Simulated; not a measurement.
A user runs the unnamed code on NbP (P1, 4 atoms in the cell) and asks whether the run is sound. The aim is a self-consistent single point with DFT, PBE, plane waves, PAW files.

Cell that was meant: a = 6.2096 Å, b = 6.2096 Å, c = 6.2096 Å, α = 148.70°, β = 148.70°, γ = 44.85°.

Part of the input:

Input for the unnamed code:
```yaml
    - { symbol: P, position_ang: [0.027810, 0.027841, 3.827092] }
    - { symbol: P, position_ang: [1.676895, -0.013282, 0.959838] }
basis:
  ecutwfc: 145.0
kpoints:
  mp_grid: { grid: [8, 8, 11] }
hamiltonian:
```

The program printed (abridged):

```
   [... lines left out ...]
Symmetry: 1 space group operations
Space group: P1 (ITA 1), of the structure as read, at distance tolerance 4.0e-5 Å
k-points: 354 of 704 (time reversal used)
Initial density: superposition of atomic densities (chi_scale 0.1, normalization cell, long waves kept (reshape's long-wave potential 0.00 eV rms))
Initial wavefunctions: pseudopotential atomic-orbital guess
Eigensolver: davidson
Functional: x = pbe(κ = 0.804, μ = 0.2195149727645171), c = pbe(β = 0.06672455060314922)
SCF iter   1: F=—  HF=-10600.058147 eV  |F-HF|=—  |Δ(HF+E_count)|=         —  Δρ=1.44e-1  dr2=1.69e1  ethr=3.10e-3  ⟨swp⟩=5.5  Hψ=37377  notcnv=0
all-band conjugate gradients solve this SCF's bands
preconditioner: auto → Kerker (q_TF=auto, 2.476 Å⁻¹)
SCF iter   2: F=—  HF=-10594.537655 eV  |F-HF|=—  |Δ(HF+E_count)|=    5.52e0  S|Δr|=    0.00e0  Δρ=7.25e-2  dr2=3.67e0  ethr=3.10e-3  ⟨swp⟩=3.0  Hψ=19632  notcnv=0
   [... lines left out ...]
SCF iter   6: F=—  HF=-10592.985045 eV  |F-HF|=—  |Δ(HF+E_count)|=   9.97e-5  S|Δr|=    0.00e0  Δρ=1.13e-4  dr2=9.67e-6  ethr=1.02e-6  ⟨swp⟩=2.7  Hψ=13228  notcnv=0
SCF iter   7: F=—  HF=-10592.983696 eV  |F-HF|=—  |Δ(HF+E_count)|=   1.35e-3  S|Δr|=    0.00e0  Δρ=4.24e-5  dr2=1.00e-6  ethr=2.69e-8  ⟨swp⟩=2.0  Hψ=11331  notcnv=0
SCF iter   8: F=-10592.983696 eV  HF=-10592.983696 eV  |F-HF|=6.60e-8  |Δ(HF+E_count)|=   1.57e-7  S|Δr|=    0.00e0  Δρ=9.07e-6  dr2=9.47e-8  ethr=2.78e-10  ⟨swp⟩=3.9  Hψ=31746  notcnv=0
SCF 1 converged in 8 iterations: F = -10592.983696 eV  dr2 = 9.47e-8
Stability not checked (fill_not_monotonic)
Free energy (F): -10592.983696 eV
Internal energy: -10592.984828 eV  (E = F + TS)
E sigma→0 (E₀):  -10592.984073 eV
Entropy (-TS):   0.001132 eV (0.283 meV/atom)
Fermi energy:    15.213376 eV
--- Forces (eV/Å), atoms counted from 1 ---
  atom   1  Nb     0.28864992     0.24591005     0.18826204
  atom   2  Nb     0.59847380     0.00773173     0.40694097
  atom   3  P     -0.63144278    -0.36796590    -0.28856490
  atom   4  P     -0.25565750     0.11428012    -0.30625274
--- Stress (GPa, compression-positive) ---
       12.250198       0.220527      -0.077893
        0.220527      11.962727      -0.901687
       -0.077893      -0.901687      15.490663
  P = ⅓ Tr σ = 13.2345 GPa (132.345 kbar)
  The stress holds the Pulay correction. Without it, at fixed plane waves, as pw.x and ABINIT print it: P = -197.7150 GPa
```

Q: Is this run sound? If not, what is wrong?

A: The run is not sound. The fault is a basis or grid far too coarse for these potentials. The error of an incomplete plane-wave basis or grid does not cancel at such settings. To fix it, restore the cutoff that the potentials need and check convergence. The run converged in 8 iterations without an error; against the sound input the free energy rises by 6.78 eV/atom, the pressure goes from -0.91 to 13.23 GPa and the largest force goes from 0.623 to 0.786 eV/Å. At a fixed set of plane waves, without the program's Pulay estimate, the pressure is -197.72 GPa against -0.93 GPa.

An input that runs soundly differs in these lines (not the only fix; some lines may just follow from the change or write a value another way):
```diff
-  ecutwfc: 145.0
+  ecutwfc: 420.0
```

With that input, the run converged in 8 iterations: free energy E − TS (on the zero of these files) -10620.1099 eV; pressure -0.91 GPa; largest force (vector length) 0.623 eV/Å (DFT, PBE, plane waves, PAW files).

On the sound input: the starting cell comes from a database of computed structures (which also holds hypothetical and non-ambient phases and stackings), without a prior relaxation at this level. Its atoms were displaced at random from the sites of space group no. 109. Spin polarisation is off. The unnamed code's pressure includes its estimate of the finite-basis (Pulay) stress.
